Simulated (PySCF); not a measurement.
Gas-phase reaction: W₂O₆ + 2 F₂ + Cl₂ = 2 WO₂F₂ + 2 ClO

Energies from PySCF, thermal terms from the rigid-rotor harmonic-oscillator model, ideal gas at 1 bar. † marks an energy on the PBE0/def2-TZVP geometry and frequencies; other levels use their own. Open shells (unrestricted): ClO (multiplicity 2); the rest are closed-shell singlets. Spin-orbit splitting is ignored; it lowers the true energy and changes the entropy of ClO. W: scalar-relativistic def2 core potential, no spin-orbit coupling. W₂O₆, WO₂F₂: computed as isolated molecules; such fragments, hydroxides, amides, oligomers or adducts are transient or little studied in the gas.

PBE0/def2-TZVP gives ΔH°(298 K) = -664 kJ.

Problem. What do PBE/def2-TZVP†, ωB97X-V/def2-TZVP†, PBE0/def2-SVP† give?

Solution. PBE/def2-TZVP†: -647 kJ; ωB97X-V/def2-TZVP†: -654 kJ; PBE0/def2-SVP†: -659 kJ. For scale, ΔH°(298 K) is -664 kJ at this level, -640 kJ at ωB97M-V/def2-TZVP†, and runs from -681 to -586 kJ over the 13 levels computed († marks an energy on the PBE0/def2-TZVP geometry).
